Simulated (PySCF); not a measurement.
Gas-phase reaction: BCl3 + NH3 ⇌ BCl3.NH3

Method: PySCF energies plus ideal-gas RRHO corrections (1 bar). † marks an energy on the PBE0/def2-TZVP geometry and frequencies. MP2 and CCSD(T) freeze the core. All species are closed-shell singlets. Adducts (BCl3.NH3) have no counterpoise correction, and HF, PBE, BLYP, B3LYP and PBE0 lack dispersion. BCl3.NH3: computed as isolated molecules; such fragments, hydroxides, amides, oligomers or adducts are transient or little studied in the gas. MP2 isn't extrapolated to the basis-set limit. CCSD(T) isn't extrapolated to the basis-set limit.

CCSD(T)/def2-TZVPP† gives ΔH°(298 K) = -97 kJ.

**Question.** What do r2SCAN/def2-TZVP†, MP2/def2-SVP†, PBE/def2-TZVP† give?

**Answer.** r2SCAN/def2-TZVP†: -97 kJ; MP2/def2-SVP†: -112 kJ; PBE/def2-TZVP†: -87 kJ. For scale, ΔH°(298 K) is -97 kJ at this level, -103 kJ at ωB97M-V/def2-TZVP†, and runs from -134 to -59 kJ over the 20 levels computed.
